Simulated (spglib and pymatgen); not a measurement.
Simulated powder pattern, Co Kα, λ = 1.79026 Å (kinematic, ideal powder, no thermal factors, no anomalous dispersion; the 14 strongest lines at most, above 1 %, up to 2θ = 90°):

```csv
2θ (°),I/Imax (%)
31.71,100
31.89,33
32.64,23
34.07,100
36.46,44
38.63,23
38.95,22
39.40,19
54.76,20
55.49,16
57.87,18
59.92,15
64.10,17
65.50,20
```

### Question
To which candidate does the pattern belong?
A) HoTl(WO4)2, C2/c (No. 15), a = 10.8873 Å, b = 10.6215 Å, c = 7.4846 Å, α = γ = 90.00°, β = 130.13°
B) NdTl(WO4)2, C2/c (No. 15), a = 11.0215 Å, b = 10.9000 Å, c = 7.5532 Å, α = γ = 90.00°, β = 129.87°
C) LiHo(WO4)2, P2/c (No. 13), a = 5.0891 Å, b = 5.9269 Å, c = 10.9846 Å, α = γ = 90.00°, β = 113.73°
D) TlBi(WO4)2, C2/c (No. 15), a = 11.0118 Å, b = 10.9362 Å, c = 7.5514 Å, α = γ = 90.00°, β = 130.07°

### Answer
A, HoTl(WO4)2, C2/c (No. 15), a = 10.8873 Å, b = 10.6215 Å, c = 7.4846 Å, α = γ = 90.00°, β = 130.13°

Other candidates: LiHo(WO4)2, DFT-relaxed, Materials Project mp-1191729; TlBi(WO4)2, DFT-relaxed, Materials Project mp-1208096; NdTl(WO4)2, DFT-relaxed, Materials Project mp-1209958.

Structure: Materials Project mp-1212131, relaxed with DFT. By spglib and pymatgen, symprec 0.01 Å.
